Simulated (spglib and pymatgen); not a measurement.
Total pair distribution g(r) of the ideal crystal, all pairs weighted alike, broadened by a Gaussian of σ = 0.08 Å:

| r (Å) | g(r) |
|---|---|
| 2.1 | 0.00 |
| 2.2 | 0.06 |
| 2.3 | 1.05 |
| 2.4 | 4.01 |
| 2.5 | 3.79 |
| 2.6 | 1.01 |
| 2.7 | 0.73 |
| 2.8 | 2.26 |
| 2.9 | 2.07 |
| 3.0 | 1.23 |
| 3.1 | 1.32 |
| 3.2 | 1.27 |
| 3.3 | 0.69 |
| 3.4 | 0.18 |
| 3.5 | 0.11 |
| 3.6 | 0.07 |
| 3.7 | 0.04 |
| 3.8 | 0.08 |
| 3.9 | 0.28 |
| 4.0 | 0.32 |
| 4.1 | 0.55 |
| 4.2 | 2.12 |
| 4.3 | 2.61 |
| 4.4 | 1.38 |
| 4.5 | 0.83 |
| 4.6 | 1.32 |
| 4.7 | 1.76 |
| 4.8 | 1.45 |
| 4.9 | 1.82 |
| 5.0 | 1.31 |
| 5.1 | 0.45 |
| 5.2 | 0.08 |
| 5.3 | 0.07 |
| 5.4 | 0.61 |
| 5.5 | 1.40 |
| 5.6 | 1.20 |
| 5.7 | 1.06 |
| 5.8 | 1.12 |
| 5.9 | 0.71 |
| 6.0 | 0.44 |

**Question.** Pick the candidate that matches the pair distribution.
(A) YZn2, Fd-3m, origin choice 1 (No. 227), a = b = c = 7.6738 Å, α = β = γ = 90.00°
(B) Y2Ni7, P6₃/mmc (No. 194), a = b = 4.9253 Å, c = 24.1092 Å, α = β = 90.00°, γ = 120.00°
(C) FeNi3, I4/mmm (No. 139), a = b = 3.5340 Å, c = 7.0792 Å, α = β = γ = 90.00°
(D) PrY, R3m, hexagonal axes (No. 160), a = b = 3.6907 Å, c = 53.5964 Å, α = β = 90.00°, γ = 120.00°

**Answer.** B, Y2Ni7, P6₃/mmc (No. 194), a = b = 4.9253 Å, c = 24.1092 Å, α = β = 90.00°, γ = 120.00°

Other candidates: FeNi3, DFT-relaxed, Materials Project mp-1007855; PrY, DFT-relaxed, Materials Project mp-1219744; YZn2, DFT-relaxed, Materials Project mp-1072382.

The structure is the DFT-relaxed one (GGA, GGA+U or r2SCAN) of Materials Project entry mp-1201276. Analysis: spglib and pymatgen, 0.01 Å.
